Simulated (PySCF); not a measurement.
Gas-phase reaction: SnF3 + 2 SnHCl3 + 2 H2 → 3 SnH2Cl2 + 3 F

Computed with PySCF and rigid-rotor harmonic-oscillator thermochemistry at 1 bar. † marks an energy on the PBE0/def2-TZVP geometry and frequencies. CCSD(T) freezes the core. Open shells (unrestricted): SnF3 (multiplicity 2), F (multiplicity 2); the rest are closed-shell singlets. Spin-orbit splitting is ignored; it lowers the true energy and changes the entropy of F. Sn: scalar-relativistic def2 core potential, no spin-orbit coupling. SnF3, SnHCl3, SnH2Cl2: computed as isolated molecules; such fragments, hydroxides, amides, oligomers or adducts are transient or little studied in the gas. CCSD(T) isn't extrapolated to the basis-set limit.

```tsv
level	ΔH°(298 K), kJ
CCSD(T)/def2-SVP†	?
CCSD(T)/def2-TZVPP†	1024
HF/def2-TZVP†	?
M06-2X/def2-TZVP†	?
PBE/def2-TZVP†	1139
PBE0/def2-QZVP†	1046
PBE0/def2-SVP†	980
r2SCAN/def2-TZVP†	1092
LDA/def2-TZVP†	?
```

### Question
Complete the blanks.

### Answer

- CCSD(T)/def2-SVP†, ΔH°(298 K), kJ: 950
- HF/def2-TZVP†, ΔH°(298 K), kJ: 668
- M06-2X/def2-TZVP†, ΔH°(298 K), kJ: 1116
- LDA/def2-TZVP†, ΔH°(298 K), kJ: 1280
